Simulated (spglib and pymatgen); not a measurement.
The cell below is in an arbitrary setting: basis, origin, orientation and order of atoms are not standard.

```xyz
17
Lattice="-23.3773 0.0000 10.5701 1.6323 -2.2054 10.5701 16.6731 0.0000 0.0000" Properties=species:S:1:pos:R:3 pbc="T T T"
Ge    11.0203    -1.8264     9.2411
Ge     4.3721    -1.8264    12.6594
Ge    -6.0478    -1.8264    16.2544
Ge   -10.3255    -1.8264    15.8643
Ge     0.0944    -1.8264    12.2694
Ge   -16.9737    -1.8264    19.2827
Mg   -14.4007    -1.8264    18.0756
Mg     8.4473    -1.8264    10.4482
Mg    -8.4585    -1.8264    17.9128
Mg   -13.0425    -1.8264    15.3559
Mg    -2.9767    -1.8264    14.2619
Mg     2.5052    -1.8264    10.6110
Mg     7.0891    -1.8264    13.1679
Nd     0.1486    -1.8264    15.4595
Nd    -6.1019    -1.8264    13.0643
Nd    -3.0933    -1.8264    17.8631
Nd    -2.8600    -1.8264    10.6606
```

Problem. Find the space group, the conventional cell and the occupied Wyckoff positions.

Solution. Monoclinic, point group 2/m, Pearson symbol mS34; the primitive cell holds 17 atoms. Sites, in one of the equivalent choices of origin:

Space group C2/m (No. 12); a = 16.6731 Å, b = 4.4107 Å, c = 12.5170 Å, α = γ = 90.00°, β = 122.39°

| atom | site | symmetry | x | y | z |
|---|---|---|---|---|---|
| Nd | 4i | m | 0.2670 | 0.0000 | 0.3867 |
| Nd | 4i | m | 0.3700 | 0.0000 | 0.1593 |
| Mg | 4i | m | 0.0401 | 0.0000 | 0.1392 |
| Mg | 4i | m | 0.0621 | 0.0000 | 0.3965 |
| Mg | 4i | m | 0.1899 | 0.5000 | 0.1546 |
| Mg | 2d | 2/m | 0.0000 | 0.5000 | 0.5000 |
| Ge | 4i | m | 0.1202 | 0.0000 | 0.6516 |
| Ge | 4i | m | 0.1485 | 0.0000 | 0.0250 |
| Ge | 4i | m | 0.1084 | 0.5000 | 0.3115 |

Coordinates from mp-1188412 of the Materials Project (computed, not measured). Worked out with spglib and pymatgen to 0.01 Å.
